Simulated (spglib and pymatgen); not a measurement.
## SrCaSi$_{4}$ in I-4m2

Space group I-4m2 (No. 119); a = 4.3621 Å, b = 4.3621 Å, c = 13.6486 Å, α = 90.00°, β = 90.00°, γ = 90.00°

```csv
atom,site,symmetry,x,y,z
Sr,2a,-4m2,0.0000,0.0000,0.0000
Ca,2d,-4m2,0.5000,0.0000,0.2500
Si,4f,2mm.,0.0000,0.5000,0.1665
Si,4e,2mm.,0.0000,0.0000,0.4143
```

Problem. Expand the sites to the full conventional cell.

Solution. 12 atoms, in fractional coordinates:

```json
[
 {"atom": "Sr", "x": "0.0000", "y": "0.0000", "z": "0.0000"},
 {"atom": "Sr", "x": "0.5000", "y": "0.5000", "z": "0.5000"},
 {"atom": "Ca", "x": "0.0000", "y": "0.5000", "z": "0.7500"},
 {"atom": "Ca", "x": "0.5000", "y": "0.0000", "z": "0.2500"},
 {"atom": "Si", "x": "0.0000", "y": "0.5000", "z": "0.1665"},
 {"atom": "Si", "x": "0.0000", "y": "0.5000", "z": "0.3335"},
 {"atom": "Si", "x": "0.5000", "y": "0.0000", "z": "0.6665"},
 {"atom": "Si", "x": "0.5000", "y": "0.0000", "z": "0.8335"},
 {"atom": "Si", "x": "0.0000", "y": "0.0000", "z": "0.4143"},
 {"atom": "Si", "x": "0.0000", "y": "0.0000", "z": "0.5857"},
 {"atom": "Si", "x": "0.5000", "y": "0.5000", "z": "0.0857"},
 {"atom": "Si", "x": "0.5000", "y": "0.5000", "z": "0.9143"}
]
```

Coordinates from mp-1218327 of the Materials Project (computed, not measured). By spglib and pymatgen, symprec 0.01 Å.
